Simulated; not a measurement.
**Habitual settings against a tight run: BeRh (Pm-3m, 2 atoms in the cell)**

Self-consistent single point.

```
BeRh
1.0
    2.75239     0.00000     0.00000
    0.00000     2.75239     0.00000
    0.00000     0.00000     2.75239
Be Rh
1 1
Direct
  0.00000   0.00000   0.00000
  0.50000   0.50000   0.50000
```

Method: LDA (PW92), default PAW files made with PBE (plane waves).

Base settings: basis.ecutwfc = 30.9 Ry; kpoints.mp_grid.grid = 16 16 16; hamiltonian.xc = lda; hamiltonian.pseudopotentials = {kind: paw} (the program's default PAW files); scf.occupations.method = fermi_dirac; scf.occupations.width = 0.0037 Ry.

Tight run (finer mesh or higher cutoff; not a proven limit): basis.ecutwfc: 30.9 Ry → 43.4 Ry; kpoints.mp_grid.grid: 16 16 16 → 22 22 22; scf.convergence.dr2_threshold: default (1e-07 eV) → 1e-09 eV. It gave Fermi level (on the code's own zero) 16.93 eV; pressure -5.45 GPa.

Quick runs, as changes from the base:
- A: the base itself
- B: basis.ecutwfc: 30.9 Ry → 21.7 Ry; kpoints.mp_grid.grid: 16 16 16 → 4 4 4; scf.occupations.method: fermi_dirac → methfessel_paxton; scf.occupations.width: 0.0037 Ry → 0.01 Ry
- C: basis.ecutwfc: 30.9 Ry → 24.6 Ry; kpoints.mp_grid.grid: 16 16 16 → 6 6 6; scf.occupations.method: fermi_dirac → gaussian; scf.occupations.width: 0.0037 Ry → 0.0367 Ry
- D: basis.ecutwfc: 30.9 Ry → 18.4 Ry; kpoints.mp_grid.grid: 16 16 16 → 1 1 1; hamiltonian.xc: lda → pbesol; kpoints.mp_grid.shift: default → 0.5 0.5 0.5; scf.convergence.dr2_threshold: default (1e-07 eV) → 0.001 eV [PBEsol]
- E: basis.ecutwfc: 30.9 Ry → 15.4 Ry; kpoints.mp_grid.grid: 16 16 16 → 2 2 2; scf.occupations.method: fermi_dirac → methfessel_paxton; scf.occupations.width: 0.0037 Ry → 0.02 Ry; kpoints.mp_grid.shift: default → 0.5 0.5 0.5
- F: basis.ecutwfc: 30.9 Ry → 15.4 Ry; kpoints.mp_grid.grid: 16 16 16 → 4 4 4

Energies are extrapolated to zero smearing width, which holds to low order in the width alone.

Dashes: energy of D, another energy zero.

† marks runs with another functional, U, potentials or spin treatment: their distance from the tight run is not a convergence error alone.

The count of work is k-points × plane waves × bands × iterations; it is no time. 

Pressures in the table are the program's without its Pulay estimate, at a fixed set of plane waves; the tight run's value above holds the estimate.

The starting cell comes from a database of computed structures (which also holds hypothetical and non-ambient phases and stackings), without a prior relaxation at this level. Its lattice was rescaled by a random factor within 2.5 % of one. Spin polarisation is off. In the base run, with a pressure of about -5 GPa the cell is away from its equilibrium volume at this level.

```tsv
run	energy less tight (meV/atom)	pressure less tight (GPa)	count of work / tight
A	1.1	-0.08	0.29
B	-27.9	-20.33	0.0083
C	2.8	-2.91	0.020
D†	–	-97.09	0.00071
E	4970.8	-371.96	0.00058
F	4098.5	-319.51	0.0058
```

Among the runs at the tight run's level, the energy misses run from 1.1 to 4970.8 meV/atom.

Keys are those of the program.
